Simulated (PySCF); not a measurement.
Gas-phase reaction: 3 C₃H₄ (allene) = 2 C₃H₆ (propylene) + 3 C

Method: PySCF energies plus ideal-gas RRHO corrections (1 bar). 'Table' is the NASA 1993 thermochemical table (part measured, part estimated). † marks an energy on the PBE0/def2-TZVP geometry and frequencies. CCSD(T) freezes the core. Open shells (unrestricted): C (multiplicity 3); the rest are closed-shell singlets. Spin-orbit splitting is ignored; it lowers the true energy and changes the entropy of C. CCSD(T) isn't extrapolated to the basis-set limit.

M06-2X/def2-TZVP† gives ΔH°(298 K) = 1645.4 kJ.

What does CCSD(T)/def2-SVP† give, and where does the table lie?

CCSD(T)/def2-SVP†: 1531.8 kJ. Table: 1616.7 kJ.
